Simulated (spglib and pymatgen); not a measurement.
**Sm3Eu3S8 in C2**

Space group C2 (No. 5); a = 12.109 Å, b = 8.572 Å, c = 8.562 Å, α = γ = 90.00°, β = 134.77°

| atom | site | symmetry | x | y | z |
|---|---|---|---|---|---|
| Sm | 4c | 1 | 0.3759 | 0.2510 | 0.1244 |
| Sm | 2a | 2 | 0.0000 | 0.3723 | 0.0000 |
| Eu | 2b | 2 | 0.5000 | 0.6275 | 0.5000 |
| Eu | 4c | 1 | 0.2507 | 0.4990 | 0.6240 |
| S | 4c | 1 | 0.1719 | 0.6758 | 0.2422 |
| S | 4c | 1 | 0.0755 | 0.0740 | 0.8976 |
| S | 4c | 1 | 0.3215 | 0.3201 | 0.3891 |
| S | 4c | 1 | 0.0747 | 0.4303 | 0.7588 |

Task: How many optical modes are there at Γ, of which symmetry, and which show in IR and Raman spectra?

Result: Point group 2, 14 atoms in the primitive cell, 42 modes. Γ = 20A + 22B. Acoustic: A + 2B. IR active: 19A + 20B. Raman active: 19A + 20B. Silent: none. (Labels as in phonopy's character tables, standard setting.)

The structure is the DFT-relaxed one (GGA, GGA+U or r2SCAN) of Materials Project entry mp-675396. (spglib and pymatgen; tolerance 0.01 Å.)
